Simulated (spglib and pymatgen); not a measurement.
This cell was written in a non-standard basis with a shifted origin.

```yaml
crystal:
  lattice:
    - [7.26893, 1.36774, -6.48151]
    - [-0.89692, 3.19482, -1.31444]
    - [-5.71865, 3.37319, 7.25511]
  atoms:
    - { symbol: Ag, position: [0.68612, 0.92464, 0.85992] }
    - { symbol: Te, position: [0.30139, 0.42464, 0.24465] }
    - { symbol: Te, position: [0.57085, 0.42464, 0.97519] }
    - { symbol: Tl, position: [0.93612, 0.42464, 0.60992] }
```

Task: What is the symmetry of this crystal? Give space group, standard cell and sites.

Result: Tetragonal, point group -42m, Pearson symbol tI8; the primitive cell holds 4 atoms. Sites, in one of the equivalent choices of origin:

Space group I-4m2 (No. 119); a = 3.569 Å, b = 3.569 Å, c = 19.010 Å, α = 90.00°, β = 90.00°, γ = 90.00°

| atom | site | symmetry | x | y | z |
|---|---|---|---|---|---|
| Tl | 2a | -4m2 | 0.0000 | 0.0000 | 0.0000 |
| Ag | 2c | -4m2 | 0.0000 | 0.5000 | 0.2500 |
| Te | 4e | 2mm. | 0.0000 | 0.0000 | 0.3653 |

Coordinates from mp-10006 of the Materials Project (computed, not measured). Worked out with spglib and pymatgen to 0.01 Å.
